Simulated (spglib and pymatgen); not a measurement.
ErCuPbS3: orthorhombic, a = 3.9191 Å, b = 13.0821 Å, c = 10.1525 Å, α = 90.00°, β = 90.00°, γ = 90.00°.

Q: Give the spacings of the planes (-2 3 2) and (3 -1 0) and the angle between them.

A: d(-2 3 2) = 1.686 Å, d(3 -1 0) = 1.300 Å, angle between normals 153.4°; both lie in the zone [2 6 -7].

Q: Compute d for (-1 1 3) and (322) and their interplanar angle.

A: d(-1 1 3) = 2.514 Å, d(322) = 1.242 Å, angle between normals 113.1°; both lie in the zone [-4 11 -5].

Q: Give the spacings of the planes (332) and (301) and the angle between them.

A: d(332) = 1.215 Å, d(301) = 1.296 Å, angle between normals 17.6°; both lie in the zone [1 1 -3].

Coordinates from mp-1225628 of the Materials Project (computed, not measured). Analysis: spglib and pymatgen, 0.01 Å.
